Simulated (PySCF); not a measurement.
Gas-phase reaction: 3 Si2H5 + 4 Cl2 ⇌ 5 SiH3Cl + SiCl3

Method: PySCF energies plus ideal-gas RRHO corrections (1 bar). † marks an energy on the PBE0/def2-TZVP geometry and frequencies; other levels use their own. CCSD(T) freezes the core. 6-31G* has spherical d functions here. Open shells (unrestricted): Si2H5 (multiplicity 2), SiCl3 (multiplicity 2); the rest are closed-shell singlets. Si2H5: computed as isolated molecules; such fragments, hydroxides, amides, oligomers or adducts are transient or little studied in the gas. CCSD(T) isn't extrapolated to the basis-set limit.

```json
[
 {"level": "CCSD(T)/def2-SVP†", "ΔH°(298 K), kJ": "-1678"},
 {"level": "HF/6-31G*", "ΔH°(298 K), kJ": "-1734"},
 {"level": "HF/def2-TZVP†", "ΔH°(298 K), kJ": "-1726"},
 {"level": "PBE0/def2-TZVP", "ΔH°(298 K), kJ": "…"},
 {"level": "ωB97X-V/def2-TZVP†", "ΔH°(298 K), kJ": "…"}
]
```

Q: Complete the blanks.

A: 
- PBE0/def2-TZVP, ΔH°(298 K), kJ: -1632
- ωB97X-V/def2-TZVP†, ΔH°(298 K), kJ: -1702
